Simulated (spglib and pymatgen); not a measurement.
**Co3W3N: one structure**

A powder of Co₃W₃N is cubic.

Simulated powder pattern, Cu Kα, λ = 1.54184 Å (kinematic, ideal powder, no thermal factors, no anomalous dispersion; the 18 strongest lines at most, above 1 %, up to 2θ = 90°):

```tsv
2θ (°)	I/Imax (%)
13.88	4.9
22.76	16
32.41	38
35.41	26
39.97	57
42.51	100
46.49	56
49.49	3.3
55.13	2.1
57.81	2.3
59.76	16
64.81	19
67.85	3.1
69.65	17
72.59	44
74.34	12
78.93	6.1
87.92	16
```

Q: Assign Miller indices and find the cell.

A: With 1/d² = (h² + k² + l²)/a², the values of sin²θ stand in the ratios 3 : 8 : 16 : 19 : 24 : 27 : 32 : 36 : 44 : 48 : 51 : 59 : 64 : 67 : 72 : 75 : 83 : 99. Centring F, a = b = c = 11.050 Å, α = β = γ = 90.00°. Lines: 13.88° (111), 22.76° (220), 32.41° (400), 35.41° (331), 39.97° (422), 42.51° (511)+(333), 46.49° (440), 49.49° (442), 55.13° (622), 57.81° (444), 59.76° (551)+(711), 64.81° (731)+(553), 67.85° (800), 69.65° (733), 72.59° (822)+(660), 74.34° (555)+(751), 78.93° (753)+(911), 87.92° (771)+(933). The structure behind the pattern has space group Fd-3m, origin choice 1 (No. 227); the lines alone need not fix it.

Structure: Materials Project mp-541595, relaxed with DFT. By spglib and pymatgen, symprec 0.01 Å.
